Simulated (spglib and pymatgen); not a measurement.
An unreduced description of a crystal follows.

```yaml
crystal:
  lattice:
    - [0.00000, -4.81468, -4.81468]
    - [-4.81468, 0.00000, 4.81468]
    - [0.00000, 0.00000, -9.62937]
  atoms:
    - { symbol: Bi, position: [0.25487, 0.37013, 0.23485] }
    - { symbol: F, position: [0.72623, 0.37013, 0.99917] }
    - { symbol: F, position: [0.25487, 0.37013, 0.47053] }
    - { symbol: F, position: [0.78351, 0.37013, 0.47053] }
    - { symbol: F, position: [0.25487, 0.89877, 0.99917] }
    - { symbol: F, position: [0.25487, 0.84149, 0.47053] }
    - { symbol: F, position: [0.25487, 0.37013, 0.99917] }
    - { symbol: K, position: [0.25487, 0.37013, 0.73485] }
    - { symbol: Rb, position: [0.75487, 0.87013, 0.48485] }
    - { symbol: Rb, position: [0.75487, 0.87013, 0.98485] }
```

Question: Find the space group, the conventional cell and the occupied Wyckoff positions.

Answer: Cubic, point group m-3m, Pearson symbol cF40; the primitive cell holds 10 atoms. Sites, in one of the equivalent choices of origin:

Space group Fm-3m (No. 225); a = b = c = 9.6294 Å, α = β = γ = 90.00°

| atom | site | symmetry | x | y | z |
|---|---|---|---|---|---|
| K | 4b | m-3m | 0.5000 | 0.5000 | 0.5000 |
| Rb | 8c | -43m | 0.2500 | 0.2500 | 0.2500 |
| Bi | 4a | m-3m | 0.0000 | 0.0000 | 0.0000 |
| F | 24e | 4m.m | 0.0000 | 0.0000 | 0.2357 |

The structure is the DFT-relaxed one (GGA, GGA+U or r2SCAN) of Materials Project entry mp-554941. By spglib and pymatgen, symprec 0.01 Å.
